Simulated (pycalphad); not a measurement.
All values are pycalphad results on the COST 507 light-alloy database (1999) (1 atm), not direct measurements. These are 1990s assessments: newer ones move some temperatures and phases. Phase fractions are per mole of atoms.

Give the equilibrium state of Ta-68.4Al (at.%) at 1775 K.

AL3M_D022, fraction 0.560, with 75.0 Al at.%; AL3TA2_H, fraction 0.440, with 60.0 Al at.%.

Give the equilibrium state of Ta-68.4Al (at.%) at 1100 K.

AL3M_D022, fraction 0.560, with 75.0 Al at.%; AL3TA2_L, fraction 0.440, with 60.0 Al at.%.

Database names, with the compositions (at.%) that they take in these runs: AL3M_D022: Al 75 Ta 25; AL3TA2_H: Al 60 Ta 40; AL3TA2_L: Al 60 Ta 40.
